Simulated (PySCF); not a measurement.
Gas-phase reaction: SiO2 + SiH4 → 2 H2SiO

Computed with PySCF (xtb for GFN2) and rigid-rotor harmonic-oscillator thermochemistry at 1 bar. † marks an energy on the PBE0/def2-TZVP geometry and frequencies; other levels use their own. All species are closed-shell singlets. H2SiO: computed as isolated molecules; such fragments, hydroxides, amides, oligomers or adducts are transient or little studied in the gas.

ωB97X-V/def2-TZVP† gives ΔH°(298 K) = 47 kJ.

Problem. What do LDA/def2-TZVP†, M06-2X/def2-TZVP†, GFN2-xTB give?

Solution. LDA/def2-TZVP†: 54 kJ; M06-2X/def2-TZVP†: 46 kJ; GFN2-xTB: -24 kJ. For scale, ΔH°(298 K) is 47 kJ at this level, 47 kJ at ωB97M-V/def2-TZVP†, and runs from -24 to 61 kJ over the 20 levels computed.
